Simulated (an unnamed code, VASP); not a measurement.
## Cross-check of CuI (Marshite) between VASP and the unnamed code

Aim: how closely do two programs agree when they are given the same cell, functional and k mesh? The cell comes out of the VASP series on this material, whose earlier steps may have relaxed, scaled or displaced it; both programs get it as it stands.

Main program and level: unnamed code; plane waves, with VASP 6.6.1 beside it; relaxation of cell and atoms at LDA, DFT+U and zone-centre phonons at LDA, DFT+U.

### 1. Starting point

It takes space group F-43m (No. 216, cubic). The conventional cell has a = 5.876 Å, b = 5.876 Å, c = 5.876 Å, α = 90.00°, β = 90.00°, γ = 90.00°. Nearest to I lie 4 Cu at 2.54 Å. Cu has 4 I at 2.54 Å nearest. Farther neighbours and most contacts between anions are not listed.

### 2. The unnamed code: relaxation of cell and atoms, LDA, DFT+U

The unnamed code runs on its default PAW (the set named soft_2) files.

The relaxed volume is the usual yardstick between codes: its relative difference is about their pressure difference at one cell divided by the bulk modulus.

The input, input.yaml:

```yaml
crystal:
  lattice:
    - [0.0, 2.9377732476, 2.9377732476]
    - [2.9377732476, 0.0, 2.9377732476]
    - [2.9377732476, 2.9377732476, 0.0]
  atoms:
    - { symbol: I, position: [0.0, 0.0, 0.0] }
    - { symbol: Cu, position: [0.75, 0.75, 0.75] }
hamiltonian:
  xc: lda
  pseudopotentials: { kind: paw }
  hubbard: { sites: [{ species: Cu, l: d, u_eff: 7.0 }] }
kpoints:
  mp_grid: { grid: [10, 10, 10] }
scf:
  occupations: { method: gaussian, width: 0.03 }
relax:
  f_tol: 0.01
  max_steps: 60
  cell: { stress_tol: 0.05 }
output:
  forces: true
  stress: true
```

On the command line:

```bash
$ dft run input.yaml --threads 4 --pin off --max-ram 9216MiB --backend cpu --events-out ev --progress --plain --runs-dir out
```

Numbers of over 12 decimals in the logs are rounded to 6 here.

The program printed:

```text
I: projections on atomic orbitals take those of the free atom [Kr] 4d10 5s2 5p5, of charge +0.00 (hamiltonian.pseudopotentials.projection_atoms); the dataset's partial waves leave at most 9.4e-6 of an orbital's norm unspanned inside its sphere
Cu: projections on atomic orbitals take those of the free atom [Ne] 3s2 3p6 3d10 4s1, of charge +0.00 (hamiltonian.pseudopotentials.projection_atoms); the dataset's partial waves leave at most 2.0e-6 of an orbital's norm unspanned inside its sphere
Engine: dft, aarch64-unknown-linux-gnu
Pseudopotentials: kind: paw
Pseudopotential: I, paw, valence charge 17, recommended cutoff 420 eV (normal), I.paw
Pseudopotential: Cu, paw, valence charge 19, recommended cutoff 420 eV (normal), Cu.paw
Functional definition: SPW92
  exchange = slater_x
  correlation = pw_c
Crystal: 2 atoms, lattice volume = 50.709 Å³
Basis set: ecut = 420 eV, 965 PW (Γ)
Bands: 22, of which v1, the nominal top of the filled ones, is band 18 counted from 1 (17 counted from 0)
Symmetry: 24 space group operations
Space group: F-43m (ITA 216), of the structure as read, at distance tolerance 3.7e-5 Å
k-points: 47 of 1000 (time reversal used)
Non-local potential: I, projectors of the file, l = 0: 2, l = 1: 2, l = 2: 2, l = 3: 2
Non-local potential: Cu, projectors of the file, l = 0: 3, l = 1: 2, l = 2: 3, l = 3: 1
PAW form: soft (Blöchl's): semilocal exchange-correlation on the pseudo side does not see the compensation charge
PAW frozen core: I, regenerated for the run's functional, and the local potential with it (the file was generated under x = pbe(κ = 0.804, μ = 0.219515), c = pbe(β = 0.066725))
PAW frozen core: Cu, regenerated for the run's functional, and the local potential with it (the file was generated under x = pbe(κ = 0.804, μ = 0.219515), c = pbe(β = 0.066725))
PAW one-centre angular grid: I, 590 points (default); XC on 64 Gauss nodes
PAW one-centre angular grid: Cu, 590 points (default); XC on 64 Gauss nodes
Initial density: superposition of atomic densities (chi_scale 0.1, normalization cell, long waves kept (reshape's long-wave potential 0.00 eV rms))
Initial wavefunctions: pseudopotential atomic-orbital guess
Functional: x = slater, c = lda
SCF iter   1: F=—  HF=-13912.513590 eV  |F-HF|=—  |Δ(HF+E_count)|=         —  Δρ=7.02e-2  dr2=2.99e0  ethr=3.10e-3  ⟨swp⟩=6.0  Hψ=4876  notcnv=0
preconditioner: auto → none  [insulator: Δε(μ)=1.953 eV  Ē_g=12.329 eV  σ=0.030 eV  W_gap=1.00  n_scr=14 (ndim 8)  ℏωp=22.1 eV  f_vac=0.110  D(μ)=0.00/eV (n_scr^D=0)  ε∞_Penn≈4.2]
SCF iter   2: F=—  HF=-13912.115153 eV  |F-HF|=—  |Δ(HF+E_count)|=   3.98e-1  Δρ=8.53e-2  dr2=2.15e0  ethr=3.10e-3  ⟨swp⟩=4.0  Hψ=2791  notcnv=0
SCF iter   3: F=—  HF=-13911.545246 eV  |F-HF|=—  |Δ(HF+E_count)|=   5.70e-1  Δρ=1.16e-2  dr2=7.82e-2  ethr=3.10e-3  ⟨swp⟩=3.0  Hψ=2544  notcnv=0
SCF iter   4: F=—  HF=-13911.533690 eV  |F-HF|=—  |Δ(HF+E_count)|=   1.16e-2  Δρ=4.80e-3  dr2=5.19e-3  ethr=2.17e-4  ⟨swp⟩=3.0  Hψ=1988  notcnv=0
SCF iter   5: F=—  HF=-13911.542262 eV  |F-HF|=—  |Δ(HF+E_count)|=   8.57e-3  Δρ=2.62e-3  dr2=2.00e-3  ethr=1.44e-5  ⟨swp⟩=2.0  Hψ=1661  notcnv=0
SCF iter   6: F=—  HF=-13911.542255 eV  |F-HF|=—  |Δ(HF+E_count)|=   7.58e-6  Δρ=1.23e-4  dr2=4.23e-6  ethr=5.57e-6  ⟨swp⟩=2.0  Hψ=1586  notcnv=0
SCF iter   7: F=—  HF=-13911.542259 eV  |F-HF|=—  |Δ(HF+E_count)|=   4.28e-6  Δρ=7.75e-6  dr2=1.98e-8  ethr=2.78e-10  ⟨swp⟩=3.9  Hψ=5063  notcnv=0
SCF iter   8: F=-13911.542259 eV  HF=-13911.542259 eV  |F-HF|=3.29e-9  |Δ(HF+E_count)|=   7.33e-9  Δρ=3.86e-6  dr2=4.68e-9  ethr=5.50e-11  ⟨swp⟩=2.0  Hψ=3901  notcnv=0
SCF 1 converged in 8 iterations: F = -13911.542259 eV  dr2 = 4.68e-9
  greatest PAW one-centre occupation: 1.000 electrons in one spin orbital (limit 2), on the Cu atom at site 1 (counted from 0), in its partial waves of l = 1
relax step   1: F+E_penalty+E_count = -13911.54225891 eV  Δ(F+E_penalty+E_count) = +0.000e0 eV  max|allowed force component| = 5.782e-17 eV/Å  Δτ_max = 0.0000 Å  P = +0.948 GPa  Ω = 50.709 Å³  (8 SCF iters, dr2 threshold 1.00e-7 eV, accepted)
[...]
relax step   2: F+E_penalty+E_count = -13911.54456721 eV  Δ(F+E_penalty+E_count) = -2.308e-3 eV  max|allowed force component| = 2.602e-17 eV/Å  Δτ_max = 0.0000 Å  P = +0.061 GPa  Ω = 51.541 Å³  energy of the carried Pulay correction = -2.783e-4 eV  (5 SCF iters, dr2 threshold 2.00e-7 eV, accepted)
[...]
relax step   3: F+E_penalty+E_count = -13911.54455983 eV  Δ(F+E_penalty+E_count) = +7.380e-6 eV  max|allowed force component| = 3.296e-17 eV/Å  Δτ_max = 0.0000 Å  P = +0.003 GPa  Ω = 51.600 Å³  energy of the carried Pulay correction = -2.977e-4 eV  (4 SCF iters, dr2 threshold 9.43e-9 eV, accepted)
[...]
relax step   4: F+E_penalty+E_count = -13911.54484498 eV  Δ(F+E_penalty+E_count) = -2.851e-4 eV  max|allowed force component| = 2.544e-17 eV/Å  Δτ_max = 0.0000 Å  P = +0.002 GPa  Ω = 51.600 Å³  stress off target by 1.75e-3 GPa  SCF on the basis re-selected at this cell (its energy is not comparable with the rows above)  (5 SCF iters)
basis re-selected at this cell: Δ(F+E_penalty+E_count) = -2.851e-4 eV, ΔP = -0.001 GPa vs the last step (what re-selecting the basis moved, of the pressure what is left beyond the Pulay correction that the steps carried, after the strain that the cell walked since its last selection, with what the two solves' SCF thresholds leave and, on support functions, any second-order correction that the steps lacked; it is no m [...]
SCF converged after 5 iterations
Free energy (F): -13911.544845 eV
Harris-Foulkes:  -13911.544845 eV  (|F-HF|=5.46e-12)
Internal energy: -13911.544845 eV  (E = F + TS)
E sigma→0 (E₀):  -13911.544845 eV
Fermi energy:    9.079059 eV
--- Per-component energies (eV) ---
  E_band       = -870.528343
  E_kinetic    = 493.133606
  E_local      = -7459.871732  (includes V_loc(G=0)·N_el)
  E_nonlocal   = 325.366530
  E_hartree    = 3473.201878
  E_xc         = -214.957162
  E_vxc        = -242.385539  (∫ρ·V_xc dr)
  E_hubbard    = 0.194378  (on-site DFT+U / exact-exchange correction)
  E_vhub       = -34.415753  (the Hubbard potential's part of the band-sum identity)
  E_paw        = -6267.998785  (= ΣΔE_a)
  E_vpaw       = -898.759614  (= ΣTr[D̂ρ^β])
  E_aug_tail   = 0.000307  (compensation charges beyond the density's cutoff)
  E_ewald      = -4261.844740
  E_core_change = 1.230875  (= ΣΔE_core)
  E_smearing   = -0.000000  (= −TS)
  E_closure    = 0.000000  (closes the sum)
  Σ components = -13911.544845   (vs F -13911.544845, Δ=0.00e0)
--- Forces (eV/Å), atoms counted from 1 ---
  atom   1  I      0.00000000     0.00000000     0.00000000
  atom   2  Cu     0.00000000    -0.00000000    -0.00000000
  max |Σ_I F_I| component: 2.31e-17 eV/Å
--- Stress (GPa, compression-positive) ---
        0.001751       0.000000      -0.000000
        0.000000       0.001751      -0.000000
       -0.000000      -0.000000       0.001751
  P = ⅓ Tr σ = 0.0018 GPa (0.018 kbar)
Occupation matrices written to <dir>
--- Relaxed structure (3 steps of the walk, 3 accepted, 1 SCFs on fresh bases) ---
  F+E_penalty+E_count = -13911.54484498 eV   max|allowed force component| = 2.544e-17 eV/Å   (the final SCF, on the basis selected at the relaxed cell)
  cell:  # Å, volume = 51.6001 Å³
    - [0, 2.954882, 2.954882]
    - [2.954882, 0, 2.954882]
    - [2.954882, 2.954882, 0]
  atoms:
    - { symbol: I, position: [0, 0, 0] }
    - { symbol: Cu, position: [0.75, 0.75, 0.75] }
```

The job ended after 5.8 s (4 threads of Arm Neoverse V1, shared host; peak memory 0.41 GiB).

(Continued in part 2 of 2.)

[Lines on the potential files, build, host, timing and source positions are cut from VASP's logs without a mark.]

[Logs are printed without paths, hosts, clocks, repeated set-up lines and the standing remarks that a program may print on its own settings, such as how far it seeks lower states.]

[Hosts, paths, dates, database ids (printed as entryN), source tags and the programs' standing remarks are cut or masked in the printed files.]
